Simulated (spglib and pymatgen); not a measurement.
Simulated powder pattern, Cu Kα, λ = 1.54184 Å (kinematic, ideal powder, no thermal factors, no anomalous dispersion; the 14 strongest lines at most, above 1 %, up to 2θ = 90°):

```tsv
2θ (°)	I/Imax (%)
24.10	100
25.11	48
25.19	35
25.21	28
25.46	56
26.25	58
27.28	29
28.35	20
28.37	28
30.56	43
33.07	15
46.25	13
48.27	16
49.94	21
```

Problem. Pick the candidate that matches the pattern.
A) Cs2I4O11, P6₃ (No. 173), a = b = 7.2862 Å, c = 13.7903 Å, α = β = 90.00°, γ = 120.00°
B) Cs3ZnI5, Pnma (No. 62), a = 10.0490 Å, b = 11.7026 Å, c = 14.9253 Å, α = β = γ = 90.00°
C) Cs4Zn3F10, Cmce (No. 64), a = 6.1931 Å, b = 14.5016 Å, c = 13.8033 Å, α = β = γ = 90.00°
D) CsLi2I3, P-4m2 (No. 115), a = b = 4.5953 Å, c = 10.8157 Å, α = β = γ = 90.00°

Solution. B, Cs3ZnI5, Pnma (No. 62), a = 10.0490 Å, b = 11.7026 Å, c = 14.9253 Å, α = β = γ = 90.00°

Other candidates: CsLi2I3, DFT-relaxed, Materials Project mp-569055; Cs4Zn3F10, DFT-relaxed, Materials Project mp-17951; Cs2I4O11, DFT-relaxed, Materials Project mp-1196065.

Coordinates from mp-1200647 of the Materials Project (computed, not measured). (spglib and pymatgen; tolerance 0.01 Å.)
